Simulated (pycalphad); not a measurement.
All values are pycalphad results on the COST 507 light-alloy database (1999) (1 atm), not direct measurements. The data set is of 1999 and partly superseded. Phase fractions are per mole of atoms.

Give the equilibrium state of Al-14.64Li-10.49Cu (at.%) at 540 K.

FCC_A1, fraction 0.494, with 1.8 Li, 0.04 Cu at.%; ALCULI_T1, fraction 0.350, with 25.0 Li, 25.0 Cu at.%; ALCULI_T2, fraction 0.155, with 32.0 Li, 11.0 Cu at.%.

Database names, with the compositions (at.%) that they take in these runs: ALCULI_T1: Al 50 Li 25 Cu 25; ALCULI_T2: Al 57 Li 32 Cu 11. FCC_A1 is fcc.
